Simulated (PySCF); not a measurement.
HMoO, SMILES [OH][Mo] (connectivity only; charge and spin as stated), neutral, multiplicity 6.

Geometry: PBE0-D3(BJ)/def2-TZVPD. The multiplicity is an assumed one; other spin states were not compared. The def2 effective core potentials stand for the cores of Mo; spin–orbit coupling is left out.

Method: PBE0-D3(BJ)/def2-TZVPD run with PySCF 2.14.0.

Frequencies are harmonic and unscaled.

Computed normal modes with their intensities:
```json
[
 {"mode": "1", "ν (cm⁻¹)": "641", "IR (km/mol)": "185.4", "moving atoms (share of kinetic energy)": "O 84 %, Mo 15 %"},
 {"mode": "2", "ν (cm⁻¹)": "698", "IR (km/mol)": "89.8", "moving atoms (share of kinetic energy)": "H 94 %"},
 {"mode": "3", "ν (cm⁻¹)": "3851", "IR (km/mol)": "81.1", "moving atoms (share of kinetic energy)": "H 94 %"}
]
```
